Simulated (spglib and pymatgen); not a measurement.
The cell below is in an arbitrary setting: basis, origin, orientation and order of atoms are not standard.

```cif
data_Al2Fe2Y2
_chemical_formula_sum 'Al2 Fe2 Y2'
_space_group_name_H-M_alt 'P 1'
_space_group_IT_number 1
_cell_length_a 5.34571
_cell_length_b 5.34570
_cell_length_c 9.25918
_cell_angle_alpha 75.303
_cell_angle_beta 150.002
_cell_angle_gamma 118.014
loop_
_space_group_symop_operation_xyz
  'x, y, z'
loop_
_atom_site_label
_atom_site_type_symbol
_atom_site_fract_x
_atom_site_fract_y
_atom_site_fract_z
_atom_site_occupancy
Al1 Al 0.43879 0.90113 0.22109 1
Al2 Al 0.93879 0.40113 0.22109 1
Fe1 Fe 0.43879 0.40113 0.22109 1
Fe2 Fe 0.43879 0.40113 0.72109 1
Y1 Y 0.30348 0.76582 0.83578 1
Y2 Y 0.57410 0.03644 0.60640 1
```

Task: Reduce this cell to its standard setting and name the space group.

Result: Orthorhombic, point group mmm, Pearson symbol oI12; the primitive cell holds 6 atoms. Sites, in one of the equivalent choices of origin:

Space group Imma (No. 74); a = 5.3454 Å, b = 5.5053 Å, c = 7.4447 Å, α = β = γ = 90.00°

```json
[
 {"atom": "Y", "site": "4e", "symmetry": "mm2", "x": "0.0000", "y": "0.7500", "z": "0.1147"},
 {"atom": "Al", "site": "4b", "symmetry": "2/m..", "x": "0.0000", "y": "0.0000", "z": "0.5000"},
 {"atom": "Fe", "site": "4c", "symmetry": ".2/m.", "x": "0.2500", "y": "0.2500", "z": "0.2500"}
]
```

The structure is the DFT-relaxed one (GGA, GGA+U or r2SCAN) of Materials Project entry mp-1215937. Analysis: spglib and pymatgen, 0.01 Å.
